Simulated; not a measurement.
# S on Pt(111): change of the work function, part 2 of 4

Aim: the work function of Pt(111) at several coverages of S (fcc site), and the dipole that each adsorbate carries.

Plane-wave DFT, PBE, built-in PAW (set soft_1); PAW set soft_1.

So far, work function, upper face (eV): step 2 (the clean slab) 5.70.

**3. Adsorbate added, k-mesh 4×4×1, coverage 0.111 ML**

System of this step: Pt36S (S/Pt(111)). The cell holds 37 atoms: 36 Pt and 1 S. Cell: a = 8.316 Å, b = 8.316 Å, c = 26.802 Å, α = 90.0°, β = 90.0°, γ = 60.0°. Vacuum lies along c.

The clean slab as it ended is repeated in the plane and the adsorbate is set on one face; the cell's size fixes the coverage, and the k-mesh shrinks with it to keep the sampling density about even. Adsorbate and upper layers relax, since the dipole depends on the height.

Input file input.yaml:

```yaml
crystal:
  lattice:
    - [8.3155757468, 1.0e-10, 0.0]
    - [4.1577878733, 7.2014998438, 0.0]
    - [0.0, 0.0, 26.8024735154]
  atoms:
    - { symbol: Pt, position: [0.0, 0.0, 0.3357899037] }
    - { symbol: Pt, position: [0.1111111111, 0.1111111111, 0.4202303586] }
    - { symbol: Pt, position: [0.2222222222, 0.2222222222, 0.5062851027] }
    - { symbol: Pt, position: [0.0, 0.0, 0.5934120285] }
    - { symbol: Pt, position: [0.0, 0.3333333333, 0.3357899037] }
    - { symbol: Pt, position: [0.1111111111, 0.4444444444, 0.4202303586] }
    - { symbol: Pt, position: [0.2222222222, 0.5555555556, 0.5062851027] }
    - { symbol: Pt, position: [0.0, 0.3333333333, 0.5934120285] }
    - { symbol: Pt, position: [0.0, 0.6666666667, 0.3357899037] }
    - { symbol: Pt, position: [0.1111111111, 0.7777777778, 0.4202303586] }
    - { symbol: Pt, position: [0.2222222222, 0.8888888889, 0.5062851027] }
    - { symbol: Pt, position: [0.0, 0.6666666667, 0.5934120285] }
    - { symbol: Pt, position: [0.3333333333, 0.0, 0.3357899037] }
    - { symbol: Pt, position: [0.4444444444, 0.1111111111, 0.4202303586] }
    - { symbol: Pt, position: [0.5555555556, 0.2222222222, 0.5062851027] }
    - { symbol: Pt, position: [0.3333333333, 0.0, 0.5934120285] }
    - { symbol: Pt, position: [0.3333333333, 0.3333333333, 0.3357899037] }
    - { symbol: Pt, position: [0.4444444444, 0.4444444444, 0.4202303586] }
    - { symbol: Pt, position: [0.5555555556, 0.5555555556, 0.5062851027] }
    - { symbol: Pt, position: [0.3333333333, 0.3333333333, 0.5934120285] }
    - { symbol: Pt, position: [0.3333333333, 0.6666666667, 0.3357899037] }
    - { symbol: Pt, position: [0.4444444444, 0.7777777778, 0.4202303586] }
    - { symbol: Pt, position: [0.5555555556, 0.8888888889, 0.5062851027] }
    - { symbol: Pt, position: [0.3333333333, 0.6666666667, 0.5934120285] }
    - { symbol: Pt, position: [0.6666666667, 0.0, 0.3357899037] }
    - { symbol: Pt, position: [0.7777777778, 0.1111111111, 0.4202303586] }
    - { symbol: Pt, position: [0.8888888889, 0.2222222222, 0.5062851027] }
    - { symbol: Pt, position: [0.6666666667, 0.0, 0.5934120285] }
    - { symbol: Pt, position: [0.6666666667, 0.3333333333, 0.3357899037] }
    - { symbol: Pt, position: [0.7777777778, 0.4444444444, 0.4202303586] }
    - { symbol: Pt, position: [0.8888888889, 0.5555555556, 0.5062851027] }
    - { symbol: Pt, position: [0.6666666667, 0.3333333333, 0.5934120285] }
    - { symbol: Pt, position: [0.6666666667, 0.6666666667, 0.3357899037] }
    - { symbol: Pt, position: [0.7777777778, 0.7777777778, 0.4202303586] }
    - { symbol: Pt, position: [0.8888888889, 0.8888888889, 0.5062851027] }
    - { symbol: Pt, position: [0.6666666667, 0.6666666667, 0.5934120285] }
    - { symbol: S, position: [0.1111111111, 0.1111111111, 0.6642100963] }
kpoints:
  mp_grid: { grid: [4, 4, 1] }
hamiltonian:
  xc: pbe
  pseudopotentials: { kind: paw, paw: { folder: soft_1 } }
scf:
  occupations: { method: fermi_dirac, width: 0.1 }
  convergence: { dr2_threshold: 1.0e-08 }
efield:
  axis: 3
  dipole_correction: true
  ramp_position: 0.97
  ramp_width: 0.06
relax:
  f_tol: 0.02
  max_steps: 60
  constraints:
    - { sites: [0, 1, 4, 5, 8, 9, 12, 13, 16, 17, 20, 21, 24, 25, 28, 29, 32, 33] }
output:
  write_potential: true
  write_density: true
  volumetric_format: npy
```

Started as:

```sh
$ dft run input.yaml --threads 4 --pin off --max-ram 16384MiB --backend cpu --events-out ev --progress --plain --runs-dir out
```

Numbers of over 12 decimals in the logs are rounded to 6 here.

The log of the run:

```text
[...]
Crystal: 37 atoms, lattice volume = 1605.056 Å³
Basis set: ecut = 420 eV, 31241 PW (Γ), exchange–correlation on 120×120×360 points (8 copies of the dense FFT grid, shifted against one another)
Bands: 393, of which v1, the nominal top of the filled ones, is band 327 counted from 1 (326 counted from 0)
Symmetry: 6 space group operations
[...]
k-points: 4 of 16 (time reversal used)
[...]
SCF iter   1: F=—  HF=-451796.052080 eV  |F-HF|=—  |Δ(HF+E_count)|=         —  Δρ=5.34e-2  dr2=5.57e1  ethr=3.10e-3  p=-0.000 e·Å  D=-2.71e-8 V/Å  ΔV_dip=0.00 eV  dr2_dipole=3.53e-2  V_vac-E_F(+/−)=4.67/4.67 eV  ⟨swp⟩=7.2  Hψ=6629  notcnv=0  defer=67
[...]
SCF iter  15: F=-451783.207353 eV  HF=-451783.207353 eV  |F-HF|=5.82e-9  |Δ(HF+E_count)|=   1.39e-8  Δρ=3.07e-7  dr2=4.01e-9  ethr=1.53e-12  p=0.061 e·Å  D=6.91e-3 V/Å  ΔV_dip=-0.19 eV  dr2_dipole=1.69e-12  V_vac-E_F(+/−)=5.49/5.68 eV  ⟨swp⟩=8.2  Hψ=9159  notcnv=0
SCF 1 converged in 15 iterations: F = -451783.207353 eV  dr2 = 4.01e-9
[...]
relax step   1: F+E_penalty+E_count = -451783.20735298 eV  Δ(F+E_penalty+E_count) = +0.000e0 eV  max|allowed force component| = 2.642e0 eV/Å  Δτ_max = 0.0000 Å  (15 SCF iters, accepted)
[...]
SCF iter  12: F=-451783.761581 eV  HF=-451783.761581 eV  |F-HF|=6.46e-9  |Δ(HF+E_count)|=   2.77e-8  Δρ=3.48e-7  dr2=6.79e-9  ethr=1.53e-12  p=0.079 e·Å  D=8.87e-3 V/Å  ΔV_dip=-0.24 eV  dr2_dipole=2.10e-12  V_vac-E_F(+/−)=5.44/5.68 eV  ⟨swp⟩=9.0  Hψ=10066  notcnv=0
SCF 2 converged in 12 iterations: F = -451783.761581 eV  dr2 = 6.79e-9
relax step   2: F+E_penalty+E_count = -451783.76158115 eV  Δ(F+E_penalty+E_count) = -5.542e-1 eV  max|allowed force component| = 1.486e0 eV/Å  Δτ_max = 0.1972 Å  (12 SCF iters, accepted)
SCF iter   1: F=—  HF=-451783.843614 eV  |F-HF|=—  |Δ(HF+E_count)|=         —  Δρ=2.71e-3  dr2=1.74e-1  ethr=4.39e-4  p=0.079 e·Å  D=8.87e-3 V/Å  ΔV_dip=-0.24 eV  dr2_dipole=1.38e-2  V_vac-E_F(+/−)=5.44/5.68 eV  ⟨swp⟩=5.0  Hψ=4506  notcnv=0  defer=136
[...]
SCF iter  11: F=-451783.822205 eV  HF=-451783.822205 eV  |F-HF|=1.06e-8  |Δ(HF+E_count)|=   3.35e-8  Δρ=4.20e-7  dr2=5.63e-9  ethr=1.53e-12  p=0.093 e·Å  D=1.05e-2 V/Å  ΔV_dip=-0.28 eV  dr2_dipole=3.53e-14  V_vac-E_F(+/−)=5.40/5.68 eV  ⟨swp⟩=9.0  Hψ=9879  notcnv=0
SCF 3 converged in 11 iterations: F = -451783.822205 eV  dr2 = 5.63e-9
relax step   3: F+E_penalty+E_count = -451783.82220470 eV  Δ(F+E_penalty+E_count) = -6.062e-2 eV  max|allowed force component| = 1.233e0 eV/Å  Δτ_max = 0.1905 Å  (11 SCF iters, accepted)
[...]
relax step   4: F+E_penalty+E_count = -451783.87845305 eV  Δ(F+E_penalty+E_count) = -5.625e-2 eV  max|allowed force component| = 2.499e-2 eV/Å  Δτ_max = 0.0879 Å  (11 SCF iters, accepted)
SCF iter   1: F=—  HF=-451783.881656 eV  |F-HF|=—  |Δ(HF+E_count)|=         —  Δρ=1.67e-4  dr2=1.22e-3  ethr=4.31e-7  p=0.090 e·Å  D=1.01e-2 V/Å  ΔV_dip=-0.27 eV  dr2_dipole=3.11e-4  V_vac-E_F(+/−)=5.40/5.68 eV  ⟨swp⟩=2.5  Hψ=2700  notcnv=0  defer=138
[...]
SCF iter   9: F=-451783.878735 eV  HF=-451783.878735 eV  |F-HF|=5.65e-9  |Δ(HF+E_count)|=   1.67e-8  Δρ=1.77e-7  dr2=9.06e-10  ethr=1.53e-12  p=0.090 e·Å  D=1.01e-2 V/Å  ΔV_dip=-0.27 eV  dr2_dipole=1.61e-11  V_vac-E_F(+/−)=5.40/5.68 eV  ⟨swp⟩=8.8  Hψ=9342  notcnv=0
SCF 5 converged in 9 iterations: F = -451783.878735 eV  dr2 = 9.06e-10
relax step   5: F+E_penalty+E_count = -451783.87873541 eV  Δ(F+E_penalty+E_count) = -2.824e-4 eV  max|allowed force component| = 7.937e-3 eV/Å  Δτ_max = 0.0035 Å  (9 SCF iters, accepted)
NSCF: frozen V_eff on 4 k-points
[...]
SCF converged after 9 iterations
Free energy (F): -451783.878735 eV
[...]
Internal energy: -451781.966771 eV  (E = F + TS)
E sigma→0 (E₀):  -451782.922753 eV
Entropy (-TS):   -1.911964 eV (-51.675 meV/atom)
Fermi energy:    4.356353 eV
Dipole field:    D = 0.010130 V/Å  (p = 0.089850 e·Å, saw-weighted, corrected)
Work function:   Φ+ = 5.4047 eV   Φ− = 5.6762 eV
[...]
--- Forces (eV/Å), atoms counted from 1 ---
  atom   1  Pt    -0.02001087    -0.01155328    -0.47101575
  atom   2  Pt    -0.00000000     0.00000000     0.57657387
  atom   3  Pt    -0.00182884    -0.00105588    -0.00224065
  atom   4  Pt     0.00171116     0.00098794     0.00793695
  atom   5  Pt    -0.00000000     0.02310656    -0.47101575
  atom   6  Pt    -0.07845092     0.04411379     0.49600799
  atom   7  Pt     0.00106807    -0.00061665    -0.00454900
  atom   8  Pt     0.00000000    -0.00197588     0.00793695
  atom   9  Pt     0.04466171    -0.02578545    -0.50152275
  atom  10  Pt    -0.07742913     0.04588359     0.49600799
  atom  11  Pt    -0.00000000     0.00211176    -0.00224065
  atom  12  Pt     0.00039740    -0.00022944     0.00064430
  atom  13  Pt     0.02001087    -0.01155328    -0.47101575
  atom  14  Pt    -0.00102180    -0.08999739     0.49600799
  atom  15  Pt    -0.00000000     0.00123331    -0.00454900
  atom  16  Pt    -0.00171116     0.00098794     0.00793695
  atom  17  Pt     0.01165047     0.00672640    -0.51008518
  atom  18  Pt     0.00000000     0.00000000     0.40947259
  atom  19  Pt    -0.00106807    -0.00061665    -0.00454900
  atom  20  Pt    -0.00370595    -0.00213963     0.00148206
  atom  21  Pt     0.00000000    -0.01345280    -0.51008518
  atom  22  Pt     0.07742913     0.04588359     0.49600799
  atom  23  Pt    -0.00149261     0.00086176    -0.00427617
  atom  24  Pt    -0.00000000     0.00427926     0.00148206
  atom  25  Pt    -0.00000000     0.05157090    -0.50152275
  atom  26  Pt     0.00102180    -0.08999739     0.49600799
  atom  27  Pt     0.00182884    -0.00105588    -0.00224065
  atom  28  Pt    -0.00000000     0.00045888     0.00064430
  atom  29  Pt    -0.01165047     0.00672640    -0.51008518
  atom  30  Pt     0.07845092     0.04411379     0.49600799
  atom  31  Pt     0.00000000    -0.00172352    -0.00427617
  atom  32  Pt     0.00370595    -0.00213963     0.00148206
  atom  33  Pt    -0.04466171    -0.02578545    -0.50152275
  atom  34  Pt     0.00000000     0.00000000     0.49298932
  atom  35  Pt     0.00149261     0.00086176    -0.00427617
  atom  36  Pt    -0.00039740    -0.00022944     0.00064430
  atom  37  S      0.00000000    -0.00000000    -0.00419809
  max |Σ_I F_I| component: 7.07e-6 eV/Å
--- Band table (eV) ---
  k-point 0: bands = [... 323 lower, 3.9581, 3.9803, 3.9803, 4.0094, 4.0106, 4.0106, 4.0270, 4.0270, ... 62 higher]
  k-point 1: bands = [... 323 lower, 4.2012, 4.2055, 4.2315, 4.2626, 4.3258, 4.3351, 4.3767, 4.4125, ... 62 higher]
  k-point 2: bands = [... 323 lower, 4.3138, 4.3279, 4.3309, 4.3520, 4.5025, 4.5299, 4.5403, 4.6253, ... 62 higher]
  k-point 3: bands = [... 323 lower, 4.2853, 4.3251, 4.3883, 4.4352, 4.4455, 4.4590, 4.4764, 4.5123, ... 62 higher]
--- Relaxed structure (5 steps of the walk, 5 accepted, 0 SCFs on fresh bases) ---
  F+E_penalty+E_count = -451783.87873541 eV   max|allowed force component| = 7.937e-3 eV/Å
  atoms:
    - { symbol: Pt, position: [1.1111113280699725e-11, 1.1111113280699722e-11, 0.3357899037] }
    - { symbol: Pt, position: [0.111111, 0.111111, 0.420230] }
    - { symbol: Pt, position: [0.221953, 0.221953, 0.506807] }
    - { symbol: Pt, position: [-0.00642719, -0.00642719, 0.596636] }
    - { symbol: Pt, position: [1.1111167541599798e-11, 0.333333, 0.3357899037] }
    - { symbol: Pt, position: [0.111111, 0.444444, 0.420230] }
    - { symbol: Pt, position: [0.221864, 0.555735, 0.505945] }
    - { symbol: Pt, position: [-0.00642719, 0.346188, 0.596636] }
    - { symbol: Pt, position: [-2.222211303859467e-11, 0.666667, 0.3357899037] }
    - { symbol: Pt, position: [0.111111, 0.777778, 0.420230] }
    - { symbol: Pt, position: [0.221953, 0.889428, 0.506807] }
    - { symbol: Pt, position: [0.000131065, 0.666601, 0.594004] }
    - { symbol: Pt, position: [0.333333, 1.111111328069972e-11, 0.3357899037] }
    - { symbol: Pt, position: [0.444444, 0.111111, 0.420230] }
    - { symbol: Pt, position: [0.555735, 0.221864, 0.505945] }
    - { symbol: Pt, position: [0.346188, -0.00642719, 0.596636] }
    - { symbol: Pt, position: [0.333333, 0.333333, 0.3357899037] }
    - { symbol: Pt, position: [0.444444, 0.444444, 0.420230] }
    - { symbol: Pt, position: [0.555735, 0.555735, 0.505945] }
    - { symbol: Pt, position: [0.335430, 0.335430, 0.593066] }
    - { symbol: Pt, position: [0.333333, 0.666667, 0.3357899037] }
    - { symbol: Pt, position: [0.444444, 0.777778, 0.420230] }
    - { symbol: Pt, position: [0.553388, 0.889973, 0.507361] }
    - { symbol: Pt, position: [0.335430, 0.662473, 0.593066] }
    - { symbol: Pt, position: [0.666667, -2.2222204306928902e-11, 0.3357899037] }
    - { symbol: Pt, position: [0.777778, 0.111111, 0.420230] }
    - { symbol: Pt, position: [0.889428, 0.221953, 0.506807] }
    - { symbol: Pt, position: [0.666601, 0.000131065, 0.594004] }
    - { symbol: Pt, position: [0.666667, 0.333333, 0.3357899037] }
    - { symbol: Pt, position: [0.777778, 0.444444, 0.420230] }
    - { symbol: Pt, position: [0.889973, 0.553388, 0.507361] }
    - { symbol: Pt, position: [0.662473, 0.335430, 0.593066] }
    - { symbol: Pt, position: [0.666667, 0.666667, 0.3357899037] }
    - { symbol: Pt, position: [0.777778, 0.777778, 0.420230] }
    - { symbol: Pt, position: [0.889973, 0.889973, 0.507361] }
    - { symbol: Pt, position: [0.666601, 0.666601, 0.594004] }
    - { symbol: S, position: [0.111111, 0.111111, 0.652971] }
```

Run time: 13 min. Hardware: 4 threads of Arm Neoverse V1, shared host; peak memory 10 GiB; 39 min of CPU time.

Relaxation path:

```csv
step,energy less that of the first step (eV),largest force component (eV/Å)
1,0.0000,2.6421
2,-0.5542,1.4855
3,-0.6149,1.2330
4,-0.6711,0.0250
5,-0.6714,0.0079
```

The run keeps the 6 symmetry operations that it works with, so distortions that break them were not tested.

The atoms that moved most (Å):

```
atom      dx      dy      dz  length
 S37   0.000   0.000  -0.301   0.301
Pt16   0.080  -0.046   0.086   0.127
 Pt4  -0.080  -0.046   0.086   0.127
 Pt8   0.000   0.093   0.086   0.127
Pt35   0.014   0.008   0.029   0.033
Pt31   0.000  -0.016   0.029   0.033
Pt23  -0.014   0.008   0.029   0.033
Pt20   0.026   0.015  -0.009   0.032
```

The relaxed structure:

```xyz
37
Lattice="8.3156 0.0000 0.0000 4.1578 7.2015 0.0000 0.0000 0.0000 26.8025" Properties=species:S:1:pos:R:3
Pt    0.0000    0.0000    9.0000
Pt    1.3859    0.8002   11.2632
Pt    2.7685    1.5984   13.5837
Pt   -0.0802   -0.0463   15.9913
Pt    1.3859    2.4005    9.0000
Pt    2.7719    3.2007   11.2632
Pt    4.1556    4.0021   13.5606
Pt    1.3859    2.4931   15.9913
Pt    2.7719    4.8010    9.0000
Pt    4.1578    5.6012   11.2632
Pt    5.5437    6.4052   13.5837
Pt    2.7727    4.8005   15.9208
Pt    2.7719    0.0000    9.0000
Pt    4.1578    0.8002   11.2632
Pt    5.5437    1.5978   13.5606
Pt    2.8520   -0.0463   15.9913
Pt    4.1578    2.4005    9.0000
Pt    5.5437    3.2007   11.2632
Pt    6.9319    4.0021   13.5606
Pt    4.1839    2.4156   15.8956
Pt    5.5437    4.8010    9.0000
Pt    6.9296    5.6012   11.2632
Pt    8.3021    6.4091   13.5985
Pt    5.5437    4.7708   15.8956
Pt    5.5437    0.0000    9.0000
Pt    6.9296    0.8002   11.2632
Pt    8.3189    1.5984   13.5837
Pt    5.5437    0.0009   15.9208
Pt    6.9296    2.4005    9.0000
Pt    8.3156    3.2007   11.2632
Pt    9.7015    3.9852   13.5985
Pt    6.9035    2.4156   15.8956
Pt    8.3156    4.8010    9.0000
Pt    9.7015    5.6012   11.2632
Pt   11.1010    6.4091   13.5985
Pt    8.3148    4.8005   15.9208
S     1.3859    0.8002   17.5012
```

This step gave:

| Item | Value |
| --- | --- |
| energy at zero smearing | -451782.9228 eV |
| work function, upper face | 5.405 eV |
| work function, lower face | 5.676 eV |
| dipole along the normal | 0.08985 e·Å |
| step between the vacuum levels | -0.2715 eV |

Running mean over 2.263 Å of the planar mean; the ramp of the sawtooth is left out. Electron's electrostatic potential energy less the Fermi level against z:

z (Å), electron's electrostatic potential energy less the Fermi level (eV) and a bar from the least value:
```
      3.5        5.7 ##############################
      4.0        5.7 ##############################
      4.5        5.7 ##############################
      5.0        5.7 ##############################
      5.5        5.7 ##############################
      6.0        5.6 ##############################
      6.5        5.4 ##############################
      7.0        4.6 ############################
      7.5        1.2 ######################
      8.0       -4.9 ############
      8.5       -9.9 ####
      9.0      -11.5 #
      9.5      -11.8 
     10.0      -11.9 
     10.5      -12.0 
     11.0      -12.1 
     11.5      -12.0 
     12.0      -11.6 #
     12.5      -11.4 #
     13.0      -11.7 #
     13.5      -11.9 
     14.0      -11.6 #
     14.5      -11.0 ##
     15.0      -11.0 ##
     15.5      -11.5 #
     16.0      -11.7 #
     16.5      -10.2 ###
     17.0       -5.2 ############
     17.5        0.5 #####################
     18.0        3.6 ##########################
     18.5        4.5 ############################
     19.0        5.1 #############################
     19.5        5.3 #############################
     20.0        5.4 ##############################
     20.5        5.4 ##############################
     21.0        5.4 ##############################
     21.5        5.4 ##############################
     22.0        5.4 ##############################
     22.5        5.4 ##############################
     23.0        5.4 ##############################
     23.5        5.4 ##############################
```

The relaxation took 5 steps and lowered the energy by 0.67 eV; the largest force on the free atoms ends at 0.0079 eV/Å.

The covered face has 5.40 eV, -0.30 eV against the clean one; the bare back face has moved by +0.00 eV, a measure of how thin the slab is.

(Continued in part 3 of 4.)

[Logs are printed without paths, hosts, clocks, repeated set-up lines and the standing remarks that a program may print on its own settings, such as how far it seeks lower states.]

[Hosts, paths, dates, database ids (printed as entryN), source tags and the programs' standing remarks are cut or masked in the printed files.]

[Maps of the electrostatic potential energy from the program leave out the sawtooth potential of an applied field or a dipole correction, so their vacuum need not be flat; planar profiles and work functions include it.]
